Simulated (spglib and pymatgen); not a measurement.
**Tb4MgRh: a form to analyse**

This cell was written in a non-standard basis with a shifted origin.

```cif
data_Mg4Rh4Tb16
_chemical_formula_sum 'Mg4 Rh4 Tb16'
_space_group_name_H-M_alt 'P 1'
_space_group_IT_number 1
_cell_length_a 9.70145
_cell_length_b 9.70145
_cell_length_c 23.76360
_cell_angle_alpha 144.736
_cell_angle_beta 35.264
_cell_angle_gamma 120.000
loop_
_space_group_symop_operation_xyz
  'x, y, z'
loop_
_atom_site_label
_atom_site_type_symbol
_atom_site_fract_x
_atom_site_fract_y
_atom_site_fract_z
_atom_site_occupancy
Mg1 Mg 0.11555 0.41157 0.56173 1
Mg2 Mg 0.11555 0.09481 0.56173 1
Mg3 Mg 0.43231 0.41157 0.56173 1
Mg4 Mg 0.79879 0.72833 0.87849 1
Rh1 Rh 0.11555 0.41157 0.99906 1
Rh2 Rh 0.68299 0.41157 0.99906 1
Rh3 Rh 0.54811 0.97901 0.56650 1
Rh4 Rh 0.11555 0.84413 0.99906 1
Tb1 Tb 0.74391 0.41157 0.57674 1
Tb2 Tb 0.11555 0.03993 0.20510 1
Tb3 Tb 0.11555 0.78321 0.57674 1
Tb4 Tb 0.73011 0.79701 0.18000 1
Tb5 Tb 0.11555 0.03689 0.95358 1
Tb6 Tb 0.49023 0.03689 0.95358 1
Tb7 Tb 0.74087 0.78625 0.32826 1
Tb8 Tb 0.74391 0.78321 0.57674 1
Tb9 Tb 0.74087 0.41157 0.32826 1
Tb10 Tb 0.11555 0.78625 0.32826 1
Tb11 Tb 0.48719 0.41157 0.20510 1
Tb12 Tb 0.48719 0.03993 0.20510 1
Tb13 Tb 0.11555 0.41157 0.79456 1
Tb14 Tb 0.49023 0.41157 0.95358 1
Tb15 Tb 0.11555 0.02613 0.79456 1
Tb16 Tb 0.50099 0.41157 0.79456 1
```

Problem. Determine the space group and list the independent atoms.

Solution. Cubic, point group -43m, Pearson symbol cF96; the primitive cell holds 24 atoms. Sites, in one of the equivalent choices of origin:

Space group F-43m (No. 216); a = b = c = 13.720 Å, α = β = γ = 90.00°

```tsv
atom	site	symmetry	x	y	z
Tb	16e	.3m	0.5964	0.5964	0.5964
Tb	24g	2.mm	0.0627	0.2500	0.2500
Tb	24f	2.mm	0.0000	0.0000	0.1858
Mg	16e	.3m	0.8292	0.8292	0.8292
Rh	16e	.3m	0.3919	0.3919	0.3919
```

Structure: Materials Project mp-1208478, relaxed with DFT. By spglib and pymatgen, symprec 0.01 Å.
